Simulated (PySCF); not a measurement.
Gas-phase reaction: 4 HPO₂ + PH₂ = 5 PO + 3 H₂O

Energies from PySCF, thermal terms from the rigid-rotor harmonic-oscillator model, ideal gas at 1 bar. † marks an energy on the PBE0/def2-TZVP geometry and frequencies; other levels use their own. MP2 and CCSD(T) freeze the core. Open shells (unrestricted): PH₂ (multiplicity 2), PO (multiplicity 2, electronic degeneracy 4); the rest are closed-shell singlets. Spin-orbit splitting is ignored; it lowers the true energy and changes the entropy of PO. HPO₂, PH₂: computed as isolated molecules; such fragments, hydroxides, amides, oligomers or adducts are transient or little studied in the gas. MP2 isn't extrapolated to the basis-set limit; its ΔH°(298 K) is 767.1 kJ in def2-SVP and 851.5 kJ in def2-TZVPP. CCSD(T) isn't extrapolated to the basis-set limit; its ΔH°(298 K) is 740.8 kJ in def2-SVP and 821.8 kJ in def2-TZVPP. The harmonic model lacks anharmonicity and excited electronic states, which grow with temperature; levels with a mode under 35 cm⁻¹ are left out. Internal rotation in HPO₂ is treated as a harmonic vibration of one conformer, which makes the entropy rough.

```json
[
 {"level": "CCSD(T)/def2-SVP†", "ΔE electronic, kJ": "739", "ΔH°(298 K), kJ": "741", "ΔS°(298 K), J/K": "426", "ΔG°(1800 K), kJ": "-2"},
 {"level": "HF/def2-TZVP†", "ΔE electronic, kJ": "735", "ΔH°(298 K), kJ": "737", "ΔS°(298 K), J/K": "426", "ΔG°(1800 K), kJ": "-6"},
 {"level": "MP2/def2-SVP†", "ΔE electronic, kJ": "765", "ΔH°(298 K), kJ": "767", "ΔS°(298 K), J/K": "426", "ΔG°(1800 K), kJ": "24"},
 {"level": "PBE/def2-SVP", "ΔE electronic, kJ": "859", "ΔH°(298 K), kJ": "863", "ΔS°(298 K), J/K": "423", "ΔG°(1800 K), kJ": "130"},
 {"level": "PBE0/def2-QZVP†", "ΔE electronic, kJ": "854", "ΔH°(298 K), kJ": "856", "ΔS°(298 K), J/K": "426", "ΔG°(1800 K), kJ": "113"}
]
```
ΔH° is lowest at HF/def2-TZVP† and highest at PBE/def2-SVP. No reference value is set beside these.
